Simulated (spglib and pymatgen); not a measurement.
## BiPd in P2₁

Space group P2₁ (No. 4); a = 5.734 Å, b = 10.852 Å, c = 5.750 Å, α = 90.00°, β = 101.10°, γ = 90.00°

```csv
atom,site,symmetry,x,y,z
Bi,2a,1,0.1131,0.2872,0.1514
Bi,2a,1,0.6405,0.2925,0.6032
Bi,2a,1,0.8833,0.0090,0.3436
Bi,2a,1,0.3507,0.0049,0.8947
Pd,2a,1,0.1704,0.5593,0.1760
Pd,2a,1,0.4023,0.0665,0.4086
Pd,2a,1,0.1573,0.2353,0.6678
Pd,2a,1,0.5937,0.2303,0.0878
```

**Question.** Decompose the zone-centre vibrations into irreducible representations and say which are IR or Raman active.

**Answer.** Point group 2, 16 atoms in the primitive cell, 48 modes. Γ = 24A + 24B. Acoustic: A + 2B. IR active: 23A + 22B. Raman active: 23A + 22B. Silent: none. (Labels as in phonopy's character tables, standard setting.)

Coordinates from mp-23206 of the Materials Project (computed, not measured). Worked out with spglib and pymatgen to 0.01 Å.
